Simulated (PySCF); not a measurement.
Gas-phase reaction: SiHCl + 2 H → SiH3Cl

Method: PySCF energies (xtb for GFN2) plus ideal-gas RRHO corrections (1 bar). † marks an energy on the PBE0/def2-TZVP geometry and frequencies; other levels use their own. CCSD(T) freezes the core. 6-31G* has spherical d functions here. Open shells (unrestricted): H (multiplicity 2); the rest are closed-shell singlets. GFN2 has no spin-polarisation term. B3LYP is the form with VWN-RPA correlation. SiHCl: computed as isolated molecules; such fragments, hydroxides, amides, oligomers or adducts are transient or little studied in the gas. CCSD(T) isn't extrapolated to the basis-set limit; its ΔH°(298 K) is -606.1 kJ in def2-SVP and -627.6 kJ in def2-TZVPP. The harmonic model lacks anharmonicity and excited electronic states, which grow with temperature; levels with a mode under 35 cm⁻¹ are left out.

```json
[
 {"level": "B3LYP/6-31G*", "ΔE electronic, kJ": "-659", "ΔH°(298 K), kJ": "-622", "ΔS°(298 K), J/K": "-230", "ΔG°(1800 K), kJ": "-177"},
 {"level": "BLYP/def2-TZVP†", "ΔE electronic, kJ": "-641", "ΔH°(298 K), kJ": "-604", "ΔS°(298 K), J/K": "-230", "ΔG°(1800 K), kJ": "-161"},
 {"level": "CCSD(T)/def2-TZVPP†", "ΔE electronic, kJ": "-665", "ΔH°(298 K), kJ": "-628", "ΔS°(298 K), J/K": "-230", "ΔG°(1800 K), kJ": "-185"},
 {"level": "GFN2-xTB", "ΔE electronic, kJ": "-771", "ΔH°(298 K), kJ": "-737", "ΔS°(298 K), J/K": "-228", "ΔG°(1800 K), kJ": "-301"},
 {"level": "M06-2X/def2-TZVP†", "ΔE electronic, kJ": "-658", "ΔH°(298 K), kJ": "-621", "ΔS°(298 K), J/K": "-230", "ΔG°(1800 K), kJ": "-178"},
 {"level": "r2SCAN/def2-TZVP†", "ΔE electronic, kJ": "-674", "ΔH°(298 K), kJ": "-637", "ΔS°(298 K), J/K": "-230", "ΔG°(1800 K), kJ": "-194"},
 {"level": "ωB97X-V/def2-TZVP†", "ΔE electronic, kJ": "-677", "ΔH°(298 K), kJ": "-640", "ΔS°(298 K), J/K": "-230", "ΔG°(1800 K), kJ": "-197"}
]
```
ΔH° is lowest at GFN2-xTB and highest at BLYP/def2-TZVP†. No reference value is set beside these.
